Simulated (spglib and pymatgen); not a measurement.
LaFeSi₂Rh in I-4m2

Space group I-4m2 (No. 119); a = b = 4.115 Å, c = 10.129 Å, α = β = γ = 90.00°

```
atom  site  symmetry       x       y       z
----  ----  --------  ------  ------  ------
La      2a      -4m2  0.0000  0.0000  0.0000
Fe      2d      -4m2  0.5000  0.0000  0.2500
Si      4e      2mm.  0.0000  0.0000  0.3653
Rh      2c      -4m2  0.0000  0.5000  0.2500
```

### Question
What layers does a cut along (101) meet, and what is the surface unit cell?

### Answer
Surface mesh 4.115 Å × 5.841 Å, angle 110.6°, area 22.49 Å². The stacking repeats (up to a lateral shift) every 3.812 Å. Layers (atoms within 0.1 Å grouped), per mesh:

```json
[
 {"layer": "1", "height (Å)": "0.00", "atoms": "Si", "gap to next (Å)": "0.44"},
 {"layer": "2", "height (Å)": "0.44", "atoms": "Fe", "gap to next (Å)": "0.95"},
 {"layer": "3", "height (Å)": "1.39", "atoms": "La", "gap to next (Å)": "0.95"},
 {"layer": "4", "height (Å)": "2.35", "atoms": "Rh", "gap to next (Å)": "0.44"},
 {"layer": "5", "height (Å)": "2.79", "atoms": "Si", "gap to next (Å)": "1.03"}
]
```

The structure is the DFT-relaxed one (GGA, GGA+U or r2SCAN) of Materials Project entry mp-1222890. By spglib and pymatgen, symprec 0.01 Å.
